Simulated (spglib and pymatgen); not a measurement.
**Tl2TeO6: a form to analyse**

Space group P321 (No. 150); a = 9.1376 Å, b = 9.1376 Å, c = 5.0199 Å, α = 90.00°, β = 90.00°, γ = 120.00°

| atom | site | symmetry | x | y | z |
|---|---|---|---|---|---|
| Tl | 3f | .2. | 0.7137 | 0.7137 | 0.5000 |
| Tl | 3e | .2. | 0.0000 | 0.6235 | 0.0000 |
| Te | 2d | 3.. | 0.6667 | 0.3333 | 0.4888 |
| Te | 1a | 32. | 0.0000 | 0.0000 | 0.0000 |
| O | 6g | 1 | 0.2446 | 0.4658 | 0.2929 |
| O | 6g | 1 | 0.5380 | 0.1353 | 0.2688 |
| O | 6g | 1 | 0.1996 | 0.1199 | 0.2154 |

Primitive lattice vectors (Å):
```
 9.1376   0.0000   0.0000
-4.5688   7.9134   0.0000
 0.0000   0.0000   5.0199
```

Question: Give the reciprocal lattice vectors (with 2π) and the volume of the Brillouin zone.

Answer: rows in 1/Å:
```
0.6876  0.3970  0.0000
0.0000  0.7940  0.0000
0.0000  0.0000  1.2517
```

Zone volume 0.6834 Å⁻³.

Question: Reduce the Γ-centred 3×3×5 Monkhorst–Pack mesh by symmetry and time reversal: how many points are left?

Answer: 11 of 45.

The structure is the DFT-relaxed one (GGA, GGA+U or r2SCAN) of Materials Project entry mp-18191. (spglib and pymatgen; tolerance 0.01 Å.)
